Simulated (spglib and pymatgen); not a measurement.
## Yb(SiOs)2 in I4/mmm

Space group I4/mmm (No. 139); a = b = 4.2127 Å, c = 9.5927 Å, α = β = γ = 90.00°

```csv
atom,site,symmetry,x,y,z
Yb,2a,4/mmm,0.0000,0.0000,0.0000
Si,4e,4mm,0.0000,0.0000,0.3689
Os,4d,-4m2,0.0000,0.5000,0.2500
```

The cell is strained by +2 % along [001]; perpendicular directions and fractional coordinates are kept.

Give the symmetry of the changed crystal and its independent sites.

Tetragonal, point group 4/mmm (order 16, from 16), Pearson symbol tI10. (No energy is implied.) Sites in one of the equivalent settings:

Space group I4/mmm (No. 139); a = 4.2127 Å, b = 4.2127 Å, c = 9.7845 Å, α = 90.00°, β = 90.00°, γ = 90.00°

```json
[
 {"atom": "Yb", "site": "2a", "symmetry": "4/mmm", "x": "0.0000", "y": "0.0000", "z": "0.0000"},
 {"atom": "Si", "site": "4e", "symmetry": "4mm", "x": "0.0000", "y": "0.0000", "z": "0.3689"},
 {"atom": "Os", "site": "4d", "symmetry": "-4m2", "x": "0.0000", "y": "0.5000", "z": "0.2500"}
]
```

Coordinates from mp-567093 of the Materials Project (computed, not measured). Analysis: spglib and pymatgen, 0.01 Å.
